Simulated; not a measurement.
System: Be₃ (charge 0, singlet). 
Geometry from a B3LYP-D3(BJ)/def2-TZVP optimisation:
```
Be
Be 1 2.1879
Be 1 2.1879 2 60.00
```

Basis-set convergence of Hartree-Fock and CCSD(T) correlation energies (hartree) with the program. Valence correlation only, unless marked. No spin-orbit coupling. Non-relativistic. The program attaches cautions to a run behind CCSD(T)/def2-SVP: large difference.

The Hartree-Fock reference is unstable (checked in the largest basis), which strains HF and MP2. The T1 diagnostic of CCSD in the largest basis is 0.039, which is high, so the coupled-cluster rows are less sure than usual.

```csv
basis,functions,E(HF),"E(corr, CCSD(T))"
def2-SVP,27,-43.66120,-0.12970
def2-TZVPP,57,-43.71447,-0.16046
def2-QZVPP,108,-43.71780,-0.17144
```

Extrapolating the two largest sets (X = 3 and 4) as X^-3: E(corr) = (64·(-0.17144) - 27·(-0.16046))/37 = -0.1795 Eh, an estimate of the basis-set limit. The largest set recovers 95.5 % of it, the smallest 72.3 %.
